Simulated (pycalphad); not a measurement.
**Phase fractions of Al-0.72Fe-11.79Mn (at.%)**

Computed with pycalphad from the COST 507 light-alloy database (1999), at 1 atm. The data set is of 1999 and partly superseded. Phase fractions are per mole of atoms. Kinetics are ignored, which matters at the lower temperatures.

| T (K) | LIQUID | AL4MN | AL6MN | FCC_A1 | AL12MN |
|---|---|---|---|---|---|
| 1250 | 1.000 | - | - | - | - |
| 1175 | 0.840 | 0.160 | - | - | - |
| 1100 | 0.539 | 0.461 | - | - | - |
| 1025 | 0.450 | 0.550 | - | - | - |
| 950 | 0.137 | - | 0.863 | - | - |
| 875 | - | - | 0.872 | 0.128 | - |
| 800 | - | - | 0.874 | 0.126 | - |
| 725 | - | - | 0.875 | 0.125 | - |
| 650 | - | - | 0.876 | 0.124 | - |
| 575 | - | - | 0.781 | 0.043 | 0.176 |
| 500 | - | - | 0.731 | - | 0.269 |

Database names, with the compositions (at.%) that they take in these runs: AL4MN: Al 80 Mn 19 Fe 1; AL6MN: Al 86 Mn 13 Fe 1; AL12MN: Al 92 Mn 8. FCC_A1 is fcc.
